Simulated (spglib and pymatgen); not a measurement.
# PrAsS: one structure

```cif
data_As4Pr4S4
_chemical_formula_sum 'Pr4 As4 S4'
_space_group_name_H-M_alt 'Pnma'
_space_group_IT_number 62
_space_group_name_Hall '-P 2ac 2n'
_cell_length_a 17.65514
_cell_length_b 3.93913
_cell_length_c 4.01410
_cell_angle_alpha 90.000
_cell_angle_beta 90.000
_cell_angle_gamma 90.000
loop_
_space_group_symop_operation_xyz
  'x, y, z'
  '-x, -y, -z'
  '-x+1/2, -y, z+1/2'
  'x+1/2, y, -z+1/2'
  'x+1/2, -y+1/2, -z+1/2'
  '-x+1/2, y+1/2, z+1/2'
  '-x, y+1/2, -z'
  'x, -y+1/2, z'
loop_
_atom_site_label
_atom_site_type_symbol
_atom_site_symmetry_multiplicity
_atom_site_Wyckoff_symbol
_atom_site_fract_x
_atom_site_fract_y
_atom_site_fract_z
_atom_site_occupancy
Pr1 Pr 4 c 0.35445 0.25000 0.27105 1
As1 As 4 c 0.00232 0.75000 0.29785 1
S1 S 4 c 0.18666 0.25000 0.26829 1
```

Question: Which lines does a powder of this crystal give with Mo Kα radiation (λ = 0.71073 Å)?

Answer: Simulated powder pattern, Mo Kα, λ = 0.71073 Å (kinematic, ideal powder, no thermal factors, no anomalous dispersion; the 30 strongest lines at most, above 1 %, up to 2θ = 45°):

```json
[
 {"2θ (°)": "11.16", "d (Å)": "3.654", "I/Imax (%)": "45", "hkl": "(201)"},
 {"2θ (°)": "11.34", "d (Å)": "3.597", "I/Imax (%)": "48", "hkl": "(210)"},
 {"2θ (°)": "13.87", "d (Å)": "2.943", "I/Imax (%)": "46", "hkl": "(600)"},
 {"2θ (°)": "14.52", "d (Å)": "2.812", "I/Imax (%)": "20", "hkl": "(011)"},
 {"2θ (°)": "15.25", "d (Å)": "2.679", "I/Imax (%)": "63", "hkl": "(211)"},
 {"2θ (°)": "17.22", "d (Å)": "2.373", "I/Imax (%)": "21", "hkl": "(601)"},
 {"2θ (°)": "17.24", "d (Å)": "2.371", "I/Imax (%)": "100", "hkl": "(411)"},
 {"2θ (°)": "17.34", "d (Å)": "2.357", "I/Imax (%)": "17", "hkl": "(610)"},
 {"2θ (°)": "18.53", "d (Å)": "2.207", "I/Imax (%)": "7.3", "hkl": "(800)"},
 {"2θ (°)": "20.40", "d (Å)": "2.007", "I/Imax (%)": "22", "hkl": "(002)"},
 {"2θ (°)": "20.79", "d (Å)": "1.970", "I/Imax (%)": "24", "hkl": "(020)"},
 {"2θ (°)": "21.18", "d (Å)": "1.934", "I/Imax (%)": "9.0", "hkl": "(801)"},
 {"2θ (°)": "21.27", "d (Å)": "1.925", "I/Imax (%)": "12", "hkl": "(810)"},
 {"2θ (°)": "23.40", "d (Å)": "1.753", "I/Imax (%)": "14", "hkl": "(212)"},
 {"2θ (°)": "23.66", "d (Å)": "1.734", "I/Imax (%)": "13", "hkl": "(221)"},
 {"2θ (°)": "24.75", "d (Å)": "1.658", "I/Imax (%)": "15", "hkl": "(602)"},
 {"2θ (°)": "25.08", "d (Å)": "1.637", "I/Imax (%)": "18", "hkl": "(620)"},
 {"2θ (°)": "26.89", "d (Å)": "1.528", "I/Imax (%)": "9.3", "hkl": "(612)"},
 {"2θ (°)": "27.12", "d (Å)": "1.516", "I/Imax (%)": "12", "hkl": "(621)"},
 {"2θ (°)": "27.50", "d (Å)": "1.495", "I/Imax (%)": "24", "hkl": "(10 1 1)"},
 {"2θ (°)": "29.29", "d (Å)": "1.406", "I/Imax (%)": "15", "hkl": "(022)"},
 {"2θ (°)": "29.64", "d (Å)": "1.389", "I/Imax (%)": "8.3", "hkl": "(812)"},
 {"2θ (°)": "29.81", "d (Å)": "1.381", "I/Imax (%)": "9.0", "hkl": "(12 0 1)"},
 {"2θ (°)": "32.54", "d (Å)": "1.268", "I/Imax (%)": "13", "hkl": "(622)"},
 {"2θ (°)": "33.93", "d (Å)": "1.218", "I/Imax (%)": "9.4", "hkl": "(413)"},
 {"2θ (°)": "34.42", "d (Å)": "1.201", "I/Imax (%)": "14", "hkl": "(431)+(14 1 0)"},
 {"2θ (°)": "36.45", "d (Å)": "1.136", "I/Imax (%)": "6.9", "hkl": "(12 1 2)"},
 {"2θ (°)": "36.63", "d (Å)": "1.131", "I/Imax (%)": "9.4", "hkl": "(12 2 1)"},
 {"2θ (°)": "40.39", "d (Å)": "1.029", "I/Imax (%)": "7.3", "hkl": "(10 1 3)+(632)"},
 {"2θ (°)": "40.82", "d (Å)": "1.019", "I/Imax (%)": "6.7", "hkl": "(10 3 1)"}
]
```

The structure is the DFT-relaxed one (GGA, GGA+U or r2SCAN) of Materials Project entry mp-1101752. Worked out with spglib and pymatgen to 0.01 Å.
